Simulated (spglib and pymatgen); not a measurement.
```cif
data_Ba8Nb4O24Tb4
_chemical_formula_sum 'Ba8 Tb4 Nb4 O24'
_space_group_name_H-M_alt 'Fm-3m'
_space_group_IT_number 225
_space_group_name_Hall '-F 4 2 3'
_cell_length_a 8.58170
_cell_length_b 8.58170
_cell_length_c 8.58170
_cell_angle_alpha 90.000
_cell_angle_beta 90.000
_cell_angle_gamma 90.000
loop_
_atom_site_label
_atom_site_type_symbol
_atom_site_symmetry_multiplicity
_atom_site_Wyckoff_symbol
_atom_site_fract_x
_atom_site_fract_y
_atom_site_fract_z
_atom_site_occupancy
Ba1 Ba 8 c 0.25000 0.25000 0.25000 1
Tb1 Tb 4 b 0.50000 0.50000 0.50000 1
Nb1 Nb 4 a 0.00000 0.00000 0.00000 1
O1 O 24 e 0.00000 0.00000 0.23624 1
```

Task: Treat the ions as point charges Ba +2, Tb +3, Nb +5, O -2: what are the Madelung potentials and the lattice sum per formula unit?

Result: Ewald energy -345.49 eV per Ba2TbNbO6 (-33335 kJ/mol). Potentials: Ba (8c) -18.04 V, Tb (4b) -32.49 V, Nb (4a) -51.11 V, O (24e) 22.15 V (zero of potential: the cell average). This is the point-charge term alone, without repulsion, polarisation or covalency.

Structure: Materials Project mp-1228310, relaxed with DFT. By spglib and pymatgen, symprec 0.01 Å.
